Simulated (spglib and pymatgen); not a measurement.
# Sc$_{2}$B$_{6}$Rh in Pbam

Space group Pbam (No. 55); a = 8.9086 Å, b = 11.1917 Å, c = 3.4588 Å, α = 90.00°, β = 90.00°, γ = 90.00°

```tsv
atom	site	symmetry	x	y	z
Sc	4g	..m	0.4444	0.1261	0.0000
Sc	4g	..m	0.3189	0.4144	0.0000
B	4h	..m	0.1316	0.3186	0.5000
B	4h	..m	0.4803	0.2871	0.5000
B	4h	..m	0.0540	0.0637	0.5000
B	4h	..m	0.2962	0.2377	0.5000
B	4h	..m	0.1036	0.4720	0.5000
B	4h	..m	0.2523	0.0785	0.5000
Rh	4g	..m	0.1408	0.1802	0.0000
```

How many optical modes are there at Γ, of which symmetry, and which show in IR and Raman spectra?

Point group mmm, 36 atoms in the primitive cell, 108 modes. Γ = 18Ag + 18B1g + 9B2g + 9B3g + 9Au + 9B1u + 18B2u + 18B3u. Acoustic: B1u + B2u + B3u. IR active: 8B1u + 17B2u + 17B3u. Raman active: 18Ag + 18B1g + 9B2g + 9B3g. Silent: 9Au. (Labels as in phonopy's character tables, standard setting.)

The structure is the DFT-relaxed one (GGA, GGA+U or r2SCAN) of Materials Project entry mp-569116. By spglib and pymatgen, symprec 0.01 Å.
